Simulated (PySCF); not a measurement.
Gas-phase reaction: 3 SiHF₂ + SiF₃ → Si + 3 SiHF₃

Energies from PySCF, thermal terms from the rigid-rotor harmonic-oscillator model, ideal gas at 1 bar. † marks an energy on the PBE0/def2-TZVP geometry and frequencies; other levels use their own. Open shells (unrestricted): SiHF₂ (multiplicity 2), SiF₃ (multiplicity 2), Si (multiplicity 3); the rest are closed-shell singlets. Spin-orbit splitting is ignored; it lowers the true energy and changes the entropy of Si. SiHF₂: computed as isolated molecules; such fragments, hydroxides, amides, oligomers or adducts are transient or little studied in the gas.

PBE0/def2-QZVP† gives ΔH°(298 K) = -324 kJ.

Task: What do PBE/def2-SVP, HF/def2-TZVP†, ωB97M-V/def2-TZVP† give?

Result: PBE/def2-SVP: -307 kJ; HF/def2-TZVP†: -334 kJ; ωB97M-V/def2-TZVP†: -388 kJ. For scale, ΔH°(298 K) is -324 kJ at this level, -388 kJ at ωB97M-V/def2-TZVP†, and runs from -413 to -299 kJ over the 20 levels computed.
